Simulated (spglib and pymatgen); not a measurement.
```cif
data_Ag2Cr2O16S4
_chemical_formula_sum 'Cr2 Ag2 S4 O16'
_space_group_name_H-M_alt 'C2/m'
_space_group_IT_number 12
_space_group_name_Hall '-C 2y'
_cell_length_a 8.08221
_cell_length_b 5.23980
_cell_length_c 7.37939
_cell_angle_alpha 90.000
_cell_angle_beta 92.113
_cell_angle_gamma 90.000
loop_
_atom_site_label
_atom_site_type_symbol
_atom_site_symmetry_multiplicity
_atom_site_Wyckoff_symbol
_atom_site_fract_x
_atom_site_fract_y
_atom_site_fract_z
_atom_site_occupancy
Cr1 Cr 2 a 0.00000 0.00000 0.00000 1
Ag1 Ag 2 c 0.50000 0.50000 0.50000 1
S1 S 4 i 0.36355 0.00000 0.21340 1
O1 O 4 i 0.29032 0.00000 0.39037 1
O2 O 8 j 0.47315 0.23286 0.19720 1
O3 O 4 i 0.24335 0.00000 0.05567 1
```

### Question
Decompose the zone-centre vibrations into irreducible representations and say which are IR or Raman active.

### Answer
Point group 2/m, 12 atoms in the primitive cell, 36 modes. Γ = 9Ag + 6Bg + 8Au + 13Bu. Acoustic: Au + 2Bu. IR active: 7Au + 11Bu. Raman active: 9Ag + 6Bg. Silent: none. (Labels as in phonopy's character tables, standard setting.)

Coordinates from mp-1213773 of the Materials Project (computed, not measured). Worked out with spglib and pymatgen to 0.01 Å.
